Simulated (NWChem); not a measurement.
```json
[
 {"": "A", "SMILES": "FC(F)/C=C/Cl", "formula": "C3H3ClF2", "geometry optimised at": "B3LYP/6-31G* (spherical d)"},
 {"": "B", "SMILES": "FB1CN=CO1", "formula": "C2H3BFNO", "geometry optimised at": "PBE0/def2-SVP"},
 {"": "C", "SMILES": "C#CCCCl", "formula": "C4H5Cl", "geometry optimised at": "PBE0/def2-SVP"},
 {"": "D", "SMILES": "CB(F)OC#N", "formula": "C2H3BFNO", "geometry optimised at": "PBE0/def2-SVP"}
]
```

**Question.** Rank by dipole moment, lowest first, as NWChem gives it at CAM-B3LYP/def2-TZVP. Flexible species stand in one conformer each, which need not be the lowest.

**Answer.** B (0.11 D), A (1.54 D), C (2.01 D), D (4.74 D)
